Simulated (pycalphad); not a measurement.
Computed with pycalphad from the COST 507 light-alloy database (1999), at 1 atm. The data set is of 1999 and partly superseded. Diffusion is slow at the low end, where real alloys seldom reach equilibrium.

Question: How does the equilibrium phase assembly of Cr-42.31Cu (wt.%) change on cooling from 2400 K to 500 K?

Answer: 
```tsv
T (K)	phases above	phases below
1898.0	liquid	bcc + liquid
1346 ± 2	bcc + liquid	bcc + fcc
```
Changes were sought between steps of 100 K, so a narrower field can be missed.
